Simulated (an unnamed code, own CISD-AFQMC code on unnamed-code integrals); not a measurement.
C3HCl, SMILES `C#C[C]Cl` (triplet; the order of the spin states depends on the level) (charge 0, multiplicity 3). This triplet lies 0.08 eV below the relaxed singlet at the level B3LYP/cc-pVTZ // PBE0-D3(BJ)/def2-TZVP (unnamed code); other levels give the other order.

Cartesian coordinates (Å):
```xyz
5

C     -1.3149    -0.2409    -0.7326
C     -0.0850    -0.1112    -0.6240
C      1.2142    -0.1229    -0.4786
Cl     2.5556     0.8160    -0.5265
H     -2.3700    -0.3409    -0.8273
```
Charge 0, spin multiplicity 3.

Frozen-core correlation energies in cc-pVDZ at a geometry from PBE0-D3(BJ)/def2-TZVP, on an HF energy of -573.55333 Ha (<S^2> = 2.37). Wave-function levels are from the unnamed code, the walk from an own CISD-AFQMC code on the unnamed code integrals (time step 0.005/Ha, trial state from CCSD amplitudes, largest double 0.07).

| level | correlation energy (mHa) |
|---|---|
| MP2 | -432.9 |
| CCSD | -486.1 |
| CCSD(T) | -504.8 |

What correlation energy does phaseless AFQMC give, and where does it lie among these levels?

-507.9 ± 0.4 mHa (one standard error). AFQMC minus each level: MP2 -75.0 mHa, CCSD -21.8 mHa, CCSD(T) -3.1 mHa. The trial state is poor here (a large double or spin contamination), so the constraint can bias the walk beyond its error bar.
